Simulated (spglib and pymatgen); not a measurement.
# NdEuCuS$_{3}$: a form to analyse

```cif
data_Cu4Eu4Nd4S12
_chemical_formula_sum 'Nd4 Eu4 Cu4 S12'
_space_group_name_H-M_alt 'Pnma'
_space_group_IT_number 62
_space_group_name_Hall '-P 2ac 2n'
_cell_length_a 11.03674
_cell_length_b 4.04315
_cell_length_c 11.42447
_cell_angle_alpha 90.000
_cell_angle_beta 90.000
_cell_angle_gamma 90.000
loop_
_atom_site_label
_atom_site_type_symbol
_atom_site_symmetry_multiplicity
_atom_site_Wyckoff_symbol
_atom_site_fract_x
_atom_site_fract_y
_atom_site_fract_z
_atom_site_occupancy
Nd1 Nd 4 c 0.01165 0.25000 0.81663 1
Eu1 Eu 4 c 0.18304 0.25000 0.49545 1
Cu1 Cu 4 c 0.25591 0.25000 0.21367 1
S1 S 4 c 0.11584 0.25000 0.05743 1
S2 S 4 c 0.45145 0.25000 0.13844 1
S3 S 4 c 0.22289 0.75000 0.30859 1
```

**Question.** Compute the powder pattern for Cu Kα radiation (λ = 1.54184 Å).

**Answer.** Simulated powder pattern, Cu Kα, λ = 1.54184 Å (kinematic, ideal powder, no thermal factors, no anomalous dispersion; the 30 strongest lines at most, above 1 %, up to 2θ = 90°):

```tsv
2θ (°)	I/Imax (%)	hkl
22.40	34	(202)
24.71	26	(111)
24.73	49	(103)
25.44	64	(301)
27.35	30	(210)
28.22	48	(112)
28.46	67	(211)
31.32	15	(004)
31.59	47	(212)
32.45	21	(400)
33.33	100	(113)
35.39	30	(204)
36.15	38	(402)
36.26	14	(213)
36.58	29	(312)
39.48	36	(114)
42.05	18	(214)
42.72	39	(412)
44.83	48	(020)
46.07	20	(314)
46.80	35	(305)
47.62	22	(503)
51.87	14	(123)
52.25	22	(321)+(602)
55.47	14	(611)
58.37	14	(224)
58.90	17	(422)
61.88	18	(117)
66.82	24	(325)
67.47	15	(523)
```

The structure is the DFT-relaxed one (GGA, GGA+U or r2SCAN) of Materials Project entry mp-1191419. (spglib and pymatgen; tolerance 0.01 Å.)
